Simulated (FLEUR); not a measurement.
## Convergence study of the k-point mesh for BeSe (F-43m, 2 atoms in the cell)

```xyz
2
Lattice="0.0000 2.5572 2.5572 2.5572 0.0000 2.5572 2.5572 2.5572 0.0000" Properties=species:S:1:pos:R:3 pbc="T T T"
Be     0.0000     0.0000     0.0000
Se     1.2786     1.2786     1.2786
```

Level of theory: PBE, all-electron FLAPW (FLEUR), scalar-relativistic valence.

Base settings: Kmax = 4.4 1/bohr; GmaxXC = 17.6 1/bohr; xcFunctional = pbe; jspins = 1; l_soc = F; mode = hist; fermiSmearingEnergy = 0.00073499 Htr; mesh (inpgen div1-3) = 4 4 4; inpgen gamma flag = true; Gmax = 17.6 1/bohr.

Moved along: kpt_gamma.

The second cell is the first with its lattice scaled by 0.98.

Only quantities that move along the ladder and can be compared are tabulated.

Core times come from one kind of shared machine, to one figure; runs under 30 s give none.

The starting cell has typed, rounded lattice constants, without a prior relaxation at this level. Its lattice was rescaled by up to half a per cent. Values depend on the basis (sphere radii, cutoffs, local orbitals), which need not be converged.

| kpt_div | free energy less the last step's (meV/atom) | energy of the compressed cell less the first (meV/atom) | gap on the mesh (eV) | core time / last (rough) |
|---|---|---|---|---|
| 2 2 2 | 828.57 | 105.50 | 2.581 | – |
| 3 3 3 | 142.56 | 54.80 | 3.315 | 0.07 |
| 4 4 4 | 31.25 | 45.36 | 2.711 | – |
| 5 5 5 | 7.70 | 42.97 | 2.971 | – |
| 7 7 7 | 0.55 | 42.18 | 2.854 | 0.1 |
| 9 9 9 | 0.06 | 42.07 | 2.802 | 0.2 |
| 11 11 11 | 0.00 | 42.11 | 2.776 | 0.3 |
| 13 13 13 | -0.01 | 42.11 | 2.760 | 0.5 |
| 16 16 16 | 0.00 | 42.10 | 2.723 | 0.5 |
| 18 18 18 | 0.00 | 42.09 | 2.723 | 0.8 |
| 22 22 22 | 0.00 | 42.09 | 2.723 | 1 |

Coarsest kpt_div that holds the energy of the compressed cell less the first within 0.5 meV/atom of the last step, with all finer ones: 7 7 7, at about 0.1 of the last step's time; the step before is off by 0.87 meV/atom.

Coarsest kpt_div that holds the free energy within 0.5 meV/atom of the last step, with all finer ones: 9 9 9, at about 0.2 of the last step's time; the step before is off by 0.55 meV/atom.

The energy difference between the two cells stays within 1 meV/atom of the last step's from 5 5 5 on, the total only from 7 7 7 on: much of the error is common to both cells and cancels.

The gap on the mesh jumps up and down from mesh to mesh; it is no smooth measure of convergence.
